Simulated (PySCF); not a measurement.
Gas-phase reaction: 2 MoO₃ + H₂ + Cl₂ ⇌ MoO₂Cl₂ + MoO₂(OH)₂

Method: PySCF energies plus ideal-gas RRHO corrections (1 bar). S°(298 K) at PBE0/def2-TZVP differs from the NASA 1993 table for MoO₃ (+7 J/mol/K); whether the harmonic model or the table's entry is off was not settled. † marks an energy on the PBE0/def2-TZVP geometry and frequencies. CCSD(T) freezes the core. All species are closed-shell singlets. Mo: scalar-relativistic def2 core potential, no spin-orbit coupling. No R ln 2 is added for the mirror-image form of MoO₂(OH)₂. CCSD(T) isn't extrapolated to the basis-set limit; its ΔH°(298 K) is -821.0 kJ in def2-SVP and -812.3 kJ in def2-TZVPP. The harmonic model lacks anharmonicity and excited electronic states, which grow with temperature; levels with a mode under 35 cm⁻¹ are left out. Strong static correlation: MoO₃. Soft modes under 120 cm⁻¹ make the harmonic entropy rough for MoO₂Cl₂. Warning, large T1 diagnostic: MoO₂(OH)₂, MoO₂Cl₂, MoO₃ (CCSD(T)/def2-TZVPP†).

ΔH° and ΔS° at 298 K: BLYP/def2-TZVP† -734 kJ, -252 J/K; CCSD(T)/def2-TZVPP† -812 kJ, -252 J/K; HF/def2-TZVP† -898 kJ, -252 J/K; M06-2X/def2-TZVP† -843 kJ, -252 J/K; PBE/def2-TZVP† -766 kJ, -252 J/K.

Problem. With the heat capacities included, give log10 K (1 bar) at 600, 1200, 1400, 1800, 2500 K from BLYP/def2-TZVP†, CCSD(T)/def2-TZVPP†, HF/def2-TZVP†, M06-2X/def2-TZVP†, PBE/def2-TZVP†.

Solution. 
| T (K) | BLYP/def2-TZVP† | CCSD(T)/def2-TZVPP† | HF/def2-TZVP† | M06-2X/def2-TZVP† | PBE/def2-TZVP† |
|---|---|---|---|---|---|
| 600 | 50.8 | 57.7 | 65.1 | 60.4 | 53.6 |
| 1200 | 19.2 | 22.6 | 26.3 | 24.0 | 20.6 |
| 1400 | 14.7 | 17.6 | 20.9 | 18.8 | 15.9 |
| 1800 | 8.8 | 11.1 | 13.6 | 12.0 | 9.7 |
| 2500 | 3.1 | 4.7 | 6.5 | 5.4 | 3.8 |
